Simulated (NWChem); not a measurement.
Species: CH4Cl2OSi; SMILES OC[SiH](Cl)Cl

```xyz
9

O     -0.8771     2.4504     0.1169
C     -1.2047     1.1793    -0.4358
Si    -0.0875    -0.0738     0.4331
Cl    -0.7035    -1.9702    -0.1490
Cl     1.8826     0.2204    -0.1218
H     -1.3591     3.1353    -0.3713
H     -1.0334     1.1301    -1.5226
H     -2.2569     0.9009    -0.2577
H     -0.1615     0.0021     1.9048
```
Atoms are numbered in this order, from 1.

Program: NWChem. All runs use the structure optimised with B3LYP/6-31G* (spherical d). Level: B3LYP/def2-SVP with SMD (1 M gas to 1 M solution), gas-phase geometry. Reactions with the solvent are ignored.

Question: Among these, which solvent gives the lowest value of “dipole in solution (D)”?
(A) chlorobenzene
(B) ethanol
(C) toluene
(D) water

Answer: C, toluene. Values: toluene 3.01; chlorobenzene 3.18; ethanol 3.41; water 3.44
